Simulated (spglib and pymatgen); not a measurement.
## V$_{3}$S$_{4}$ in P6₃/m

Space group P6₃/m (No. 176); a = b = 9.078 Å, c = 3.246 Å, α = β = 90.00°, γ = 120.00°

```csv
atom,site,symmetry,x,y,z
V,6h,m..,0.4887,0.1163,0.2500
S,2c,-6..,0.3333,0.6667,0.2500
S,6h,m..,0.3462,0.2945,0.2500
```

### Question
Describe the stacking of atomic layers parallel to (110) and the surface mesh of an ideal cut.

### Answer
Surface mesh 3.246 Å × 15.724 Å, angle 90.0°, area 51.04 Å². The stacking repeats (up to a lateral shift) every 4.539 Å. Layers (atoms within 0.1 Å grouped), per mesh:

```tsv
layer	height (Å)	atoms	gap to next (Å)
1	0.01	S V	0.17
2	0.18	S	0.50
3	0.67	V S	0.50
4	1.18	V	0.63
5	1.81	S2	0.63
6	2.44	V	0.50
7	2.94	S V	0.50
8	3.44	S	0.17
9	3.61	V S	0.94
```

The structure is the DFT-relaxed one (GGA, GGA+U or r2SCAN) of Materials Project entry mp-799. Worked out with spglib and pymatgen to 0.01 Å.
